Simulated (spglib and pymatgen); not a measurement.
Data:

```
YNi4B
1.0
    4.94547     0.00000     0.00000
   -2.47274     4.28290     0.00000
    0.00000     0.00000     6.87784
Y Ni B
2 8 2
Direct
  0.00000   0.00000   0.50000
  0.00000   0.00000   0.00000
  0.33333   0.66667   0.00000
  0.66667   0.33333   0.00000
  0.50000   0.00000   0.29160
  0.50000   0.00000   0.70840
  0.50000   0.50000   0.29160
  0.50000   0.50000   0.70840
  0.00000   0.50000   0.29160
  0.00000   0.50000   0.70840
  0.66667   0.33333   0.50000
  0.33333   0.66667   0.50000
```

Task: Determine the space group and list the independent atoms.

Result: Hexagonal, point group 6/mmm, Pearson symbol hP12; the primitive cell holds 12 atoms. Sites, in one of the equivalent choices of origin:

Space group P6/mmm (No. 191); a = 4.9455 Å, b = 4.9455 Å, c = 6.8778 Å, α = 90.00°, β = 90.00°, γ = 120.00°

```tsv
atom	site	symmetry	x	y	z
Y	1b	6/mmm	0.0000	0.0000	0.5000
Y	1a	6/mmm	0.0000	0.0000	0.0000
Ni	2c	-6m2	0.3333	0.6667	0.0000
Ni	6i	2mm	0.5000	0.5000	0.2916
B	2d	-6m2	0.3333	0.6667	0.5000
```

Coordinates from mp-7559 of the Materials Project (computed, not measured). Worked out with spglib and pymatgen to 0.01 Å.
